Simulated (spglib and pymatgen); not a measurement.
```
CELL_PARAMETERS angstrom
      9.36202    -3.36715     0.00000
      9.36202     3.36715     0.00000
     -0.99277     0.00000     6.81129
ATOMIC_POSITIONS crystal
  Ba 0.32327 0.32327 0.68779
  Ba 0.67673 0.67673 0.31221
  Ba 0.00000 0.00000 0.00000
  Li 0.78700 0.78700 0.86973
  Li 0.21300 0.21300 0.13027
  Li 0.78100 0.21900 0.50000
  Li 0.21900 0.78100 0.50000
  Sn 0.41582 0.88418 0.80273
  Sn 0.58418 0.11582 0.19727
  Sn 0.11582 0.58418 0.19727
  Sn 0.88418 0.41582 0.80273
  Sn 0.12825 0.12825 0.45538
  Sn 0.87175 0.87175 0.54462
  Sn 0.48314 0.48314 0.19974
  Sn 0.51686 0.51686 0.80026
```

Convert this structure to an XYZ file.


```xyz
15
Lattice="9.3620 -3.3672 0.0000 9.3620 3.3672 0.0000 -0.9928 0.0000 6.8113" Properties=species:S:1:pos:R:3 pbc="T T T"
Ba     5.3701     0.0000     4.6847
Ba    12.3612     0.0000     2.1266
Ba     0.0000     0.0000     0.0000
Li    13.8724     0.0000     5.9240
Li     3.8589     0.0000     0.8873
Li     8.8656    -1.8923     3.4056
Li     8.8656     1.8923     3.4056
Sn    11.3737     1.5770     5.4676
Sn     6.3576    -1.5770     1.3437
Sn     6.3576     1.5770     1.3437
Sn    11.3737    -1.5770     5.4676
Sn     1.9493     0.0000     3.1017
Sn    15.7820     0.0000     3.7096
Sn     8.8480     0.0000     1.3605
Sn     8.8832     0.0000     5.4508
```

Structure: Materials Project mp-30254, relaxed with DFT. Analysis: spglib and pymatgen, 0.01 Å.
